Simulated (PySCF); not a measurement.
Gas-phase reaction: 3 C₂H₆ + 3 C₃H₄ (propyne) ⇌ 5 C₃H₆ (propylene)

Method: PySCF energies (xtb for GFN2) plus ideal-gas RRHO corrections (1 bar). Table values come from the NASA 1993 polynomials. † marks an energy on the PBE0/def2-TZVP geometry and frequencies; other levels use their own. CCSD(T) freezes the core. 6-31G* has spherical d functions here. All species are closed-shell singlets. B3LYP is the form with VWN-RPA correlation. CCSD(T) isn't extrapolated to the basis-set limit.

```csv
level,"ΔH°(298 K), kJ"
table,-203.4
B3LYP/def2-TZVP†,-201.6
CCSD(T)/def2-TZVPP†,-206.5
GFN2-xTB,(withheld)
HF/6-31G*,-192.3
M06-2X/def2-TZVP†,(withheld)
PBE0/def2-QZVP†,-225.6
r2SCAN/def2-TZVP†,(withheld)
LDA/def2-TZVP†,(withheld)
ωB97X-V/def2-TZVP†,-219.2
```

Q: Some entries are withheld; supply them.

A: 
- GFN2-xTB, ΔH°(298 K), kJ: -135.7
- M06-2X/def2-TZVP†, ΔH°(298 K), kJ: -194.8
- r2SCAN/def2-TZVP†, ΔH°(298 K), kJ: -222.5
- LDA/def2-TZVP†, ΔH°(298 K), kJ: -264.0
